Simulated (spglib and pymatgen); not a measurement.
Sr3CaIrO6: trigonal, a = 9.8322 Å, b = 9.8322 Å, c = 11.5795 Å, α = 90.00°, β = 90.00°, γ = 120.00°.

Question: Compute d for (331) and (-1 3 -1) and their interplanar angle.

Answer: d(331) = 1.623 Å, d(-1 3 -1) = 3.101 Å, angle between normals 54.1°; both lie in the zone [-3 1 6].

Question: Compute d for (3 2 -2) and (3 -1 0) and their interplanar angle.

Answer: d(3 2 -2) = 1.851 Å, d(3 -1 0) = 3.218 Å, angle between normals 45.7°; both lie in the zone [-2 -6 -9].

Question: Compute d for (322) and (3 1 -1) and their interplanar angle.

Answer: d(322) = 1.851 Å, d(3 1 -1) = 2.314 Å, angle between normals 31.6°; both lie in the zone [-4 9 -3].

Coordinates from mp-559635 of the Materials Project (computed, not measured). (spglib and pymatgen; tolerance 0.01 Å.)
